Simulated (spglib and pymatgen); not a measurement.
Film: CaCd2, Imma (No. 74), a = 4.9379 Å, b = 7.5777 Å, c = 8.3957 Å, α = β = γ = 90.00°.

Substrate: ZnO, P6₃mc (No. 186), a = b = 3.2373 Å, c = 5.2221 Å, α = β = 90.00°, γ = 120.00°; face (100).

Problem. Find a small coincidence cell for low-index faces of CaCd2 on ZnO (100), and its misfit.

Solution. Several could match; the one computed here: lattice matching after Zur and McGill, cells up to 250 Å², about 3 % in length and 1 % in angle, strain as put on the film; geometry alone, chemistry at the interface ignored.

| film face | film meshes | substrate meshes | area (Å²) | side 1 (Å) | side 2 (Å) | angle (°) | strain 1 (%) | strain 2 (%) |
|---|---|---|---|---|---|---|---|---|
| (100) | none | – | – | – | – | – | – | – |
| (010) | 4 | 10 | 169.1 | 8.32 | 20.33 | 89.3 | -0.9 | +2.9 |
| (001) | none | – | – | – | – | – | – | – |
| (110) | none | – | – | – | – | – | – | – |

ZnO: Structure: Materials Project mp-2133, relaxed with DFT.

Structure: Materials Project mp-1444, relaxed with DFT. Worked out with spglib and pymatgen to 0.01 Å.
